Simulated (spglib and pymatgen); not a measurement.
Space group Pnma (No. 62); a = 8.563 Å, b = 4.167 Å, c = 11.017 Å, α = β = γ = 90.00°

```json
[
 {"atom": "Bi", "site": "4c", "symmetry": ".m.", "x": "0.3836", "y": "0.2500", "z": "0.3673"},
 {"atom": "Se", "site": "4c", "symmetry": ".m.", "x": "0.1816", "y": "0.2500", "z": "0.0403"},
 {"atom": "Br", "site": "4c", "symmetry": ".m.", "x": "0.0250", "y": "0.7500", "z": "0.3039"}
]
```

List the spots of the zero-order Laue zone for the beam along [100].

one of each Friedel pair, out to 0.73 1/Å (kinematic intensities, thin crystal, no double diffraction; above 0.5 % of the strongest):

```csv
hkl,g (1/Å),d (Å),I (%)
011,0.257,3.897,6.1
0 1 -1,0.257,3.897,6.1
013,0.363,2.755,56
0 1 -3,0.363,2.755,56
004,0.363,2.754,11
020,0.480,2.083,100
015,0.513,1.948,1.6
0 1 -5,0.513,1.948,1.6
006,0.545,1.836,5.7
024,0.602,1.662,5.3
0 2 -4,0.602,1.662,5.3
017,0.679,1.472,1.2
0 1 -7,0.679,1.472,1.2
031,0.726,1.378,1.5
0 3 -1,0.726,1.378,1.5
```

The structure is the DFT-relaxed one (GGA, GGA+U or r2SCAN) of Materials Project entry mp-569707. (spglib and pymatgen; tolerance 0.01 Å.)
